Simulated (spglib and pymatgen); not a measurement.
The cell below is in an arbitrary setting: basis, origin, orientation and order of atoms are not standard.

```xyz
12
Lattice="-9.0051 -5.0702 -2.0008 -8.4938 0.8951 -0.9349 -3.7214 1.1538 -4.6723" Properties=species:S:1:pos:R:3 pbc="T T T"
Ir   -12.7614     0.2632    -5.9002
Ir   -15.5477    -2.8566    -4.4514
Ir   -11.1664    -3.4129    -4.1178
Ir    -8.6689    -0.3088    -5.3405
S     -9.2939    -4.4653    -2.8644
S    -18.3183    -1.5258    -6.8325
S    -10.7788     0.4962    -4.4171
S     -7.8283    -1.4171    -3.2790
Sb    -5.6828    -0.2131    -2.8089
Sb   -16.4156    -3.1543    -6.8684
Sb   -13.1500    -2.2311    -5.2809
Sb   -11.1563    -1.2560    -2.6674
```

### Question
Reduce this cell to its standard setting and name the space group.

### Answer
Orthorhombic, point group mm2, Pearson symbol oP12; the primitive cell holds 12 atoms. Sites, in one of the equivalent choices of origin:

Space group Pca2₁ (No. 29); a = 6.081 Å, b = 6.067 Å, c = 6.084 Å, α = β = γ = 90.00°

| atom | site | symmetry | x | y | z |
|---|---|---|---|---|---|
| Sb | 4a | 1 | 0.3801 | 0.6343 | 0.3826 |
| Ir | 4a | 1 | 0.4902 | 0.2349 | 0.4995 |
| S | 4a | 1 | 0.3825 | 0.1268 | 0.1201 |

The structure is the DFT-relaxed one (GGA, GGA+U or r2SCAN) of Materials Project entry mp-9270. Worked out with spglib and pymatgen to 0.01 Å.
